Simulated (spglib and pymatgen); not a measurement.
```yaml
crystal:
  lattice:
    - [2.00030, 1.15487, 6.63434]
    - [-2.00030, 1.15487, 6.63434]
    - [0.00000, -2.30974, 6.63434]
  atoms:
    - { symbol: Pr, position: [0.75791, 0.75791, 0.75791] }
    - { symbol: Pr, position: [0.24209, 0.24209, 0.24209] }
    - { symbol: O, position: [0.87827, 0.87827, 0.87827] }
    - { symbol: O, position: [0.12173, 0.12173, 0.12173] }
    - { symbol: F, position: [0.63008, 0.63008, 0.63008] }
    - { symbol: F, position: [0.36992, 0.36992, 0.36992] }
```

Question: Compute the reciprocal basis b1, b2, b3 (a_i·b_j = 2π δ_ij).

Answer: rows in 1/Å:
```
 1.5706   0.9068   0.3157
-1.5706   0.9068   0.3157
 0.0000  -1.8135   0.3157
```

Zone volume 2.698 Å⁻³.

Question: Reduce the Γ-centred 10×10×10 Monkhorst–Pack mesh by symmetry and time reversal: how many points are left?

Answer: 116 of 1000.

Question: Give a standard band path and its points in this reciprocal basis.

Answer: This is not unique; one that fits is the path of Hinuma et al. (seekpath, lattice type hR1): Γ–T, T–H_2, H_0–L, L–Γ, Γ–S_0, S_2–F, F–Γ.

| point | k1 | k2 | k3 |
|---|---|---|---|
| Γ | 0.0000 | 0.0000 | 0.0000 |
| T | 0.5000 | 0.5000 | 0.5000 |
| H_2 | 0.8131 | 0.1869 | 0.5000 |
| H_0 | 0.5000 | -0.1869 | 0.1869 |
| L | 0.5000 | 0.0000 | 0.0000 |
| S_0 | 0.3434 | -0.3434 | 0.0000 |
| S_2 | 0.6566 | 0.0000 | 0.3434 |
| F | 0.5000 | 0.0000 | 0.5000 |

The structure is the DFT-relaxed one (GGA, GGA+U or r2SCAN) of Materials Project entry mp-769173. (spglib and pymatgen; tolerance 0.01 Å.)
